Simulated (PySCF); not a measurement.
Gas-phase reaction: 2 GaH₃ + Br₂ ⇌ 2 GaBr + 6 H

Energies from PySCF (xtb for GFN2), thermal terms from the rigid-rotor harmonic-oscillator model, ideal gas at 1 bar. † marks an energy on the PBE0/def2-TZVP geometry and frequencies; other levels use their own. CCSD(T) freezes the core. 6-31G* has spherical d functions here. Open shells (unrestricted): H (multiplicity 2); the rest are closed-shell singlets. GFN2 has no spin-polarisation term. Br, Ga: all electrons, no relativistic terms. GaH₃: computed as isolated molecules; such fragments, hydroxides, amides, oligomers or adducts are transient or little studied in the gas. CCSD(T) isn't extrapolated to the basis-set limit; its ΔH°(298 K) is 894.9 kJ in def2-SVP and 957.2 kJ in def2-TZVPP. The harmonic model lacks anharmonicity and excited electronic states, which grow with temperature; levels with a mode under 35 cm⁻¹ are left out.

ΔH° and ΔS° at 298 K: CCSD(T)/def2-TZVPP† 957 kJ, 510 J/K; GFN2-xTB 1103 kJ, 505 J/K; HF/6-31G* 615 kJ, 512 J/K.

Question: With the heat capacities included, give log10 K (1 bar) at 500, 1000, 1200, 1400, 1800 K from CCSD(T)/def2-TZVPP†, GFN2-xTB, HF/6-31G*.

Answer: 
```tsv
T (K)	CCSD(T)/def2-TZVPP†	GFN2-xTB	HF/6-31G*
500	-73.0	-88.5	-37.0
1000	-21.8	-29.9	-3.8
1200	-13.2	-20.1	1.9
1400	-7.0	-13.0	6.0
1800	1.3	-3.6	11.4
```
